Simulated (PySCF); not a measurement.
Gas-phase reaction: TiO₂ + TiCl₂(OH)₂ + 2 Cl₂ → 2 TiOCl₂ + 2 HOCl

Energies from PySCF (xtb for GFN2), thermal terms from the rigid-rotor harmonic-oscillator model, ideal gas at 1 bar. S°(298 K) at PBE0/def2-TZVP differs from the NASA 1993 table for TiOCl₂ (+10 J/mol/K); whether the harmonic model or the table's entry is off was not settled. † marks an energy on the PBE0/def2-TZVP geometry and frequencies; other levels use their own. MP2 and CCSD(T) freeze the core. All species are closed-shell singlets. TiCl₂(OH)₂: computed as isolated molecules; such fragments, hydroxides, amides, oligomers or adducts are transient or little studied in the gas. MP2 isn't extrapolated to the basis-set limit; its ΔH°(298 K) is -77.1 kJ in def2-SVP and -59.2 kJ in def2-TZVPP. CCSD(T) isn't extrapolated to the basis-set limit. The harmonic model lacks anharmonicity and excited electronic states, which grow with temperature; levels with a mode under 35 cm⁻¹ are left out. Soft modes under 120 cm⁻¹ make the harmonic entropy rough for TiCl₂(OH)₂, TiOCl₂. Warning, large T1 diagnostic: TiCl₂(OH)₂, TiO₂, TiOCl₂ (CCSD(T)/def2-SVP†). Warning, point group unlike the PBE0 one: TiCl₂(OH)₂, TiOCl₂ (GFN2-xTB).

```csv
level,"ΔE electronic, kJ","ΔH°(298 K), kJ","ΔS°(298 K), J/K","ΔG°(800 K), kJ"
CCSD(T)/def2-SVP†,-51,-47,49,-82
GFN2-xTB,24,28,40,0
MP2/def2-SVP†,-81,-77,49,-112
PBE/def2-TZVP†,12,16,49,-19
PBE0/def2-QZVP†,-12,-8,49,-43
PBE0/def2-SVP†,-23,-19,49,-53
PBE0/def2-TZVP,-10,-6,49,-40
r2SCAN/def2-TZVP†,4,8,49,-26
LDA/def2-TZVP†,42,46,49,11
ωB97X-V/def2-TZVP†,-22,-18,49,-52
```
ΔH° is lowest at MP2/def2-SVP† and highest at LDA/def2-TZVP†. No reference value is set beside these.
